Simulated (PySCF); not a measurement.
FH5O2Si2, SMILES O[Si@@H](F)O[SiH3]. Heavy atoms are numbered as in [OH:1][Si@@H:2]([F:3])[O:4][SiH3:5]. Hydrogens are named by the atom that carries them.

Geometry optimised at B3LYP-D3(BJ)/def2-SVP. The structure was generated by enumeration; whether it is a known compound was not checked. Other conformers were not sampled.

Level of theory: KT2/pcSseg-1 (PySCF).

GIAO shieldings, no solvent; atoms alike by connectivity are averaged. δ = σ(ref) − σ: ¹⁷O against H2O (σ = 330.4 ppm); ²⁹Si against TMS (σ = 361.9 ppm); ¹⁹F against CFCl3 (σ = 127.1 ppm); ¹H against TMS (σ = 31.47 ppm), references at their B3LYP-D3(BJ)/def2-TZVP geometries, non-relativistic.

Computed chemical shifts:
```csv
nucleus,atoms,count,δ (ppm)
¹⁷O,O1 (OH),1,68.3
¹⁷O,O4,1,52.3
²⁹Si,Si5 (SiH3),1,-34.2
²⁹Si,Si2 (SiH),1,-54.2
¹⁹F,F3,1,-164.1
¹H,H on Si5,3,5.43
¹H,H on Si2,1,4.70
¹H,H on O1,1,2.59
```
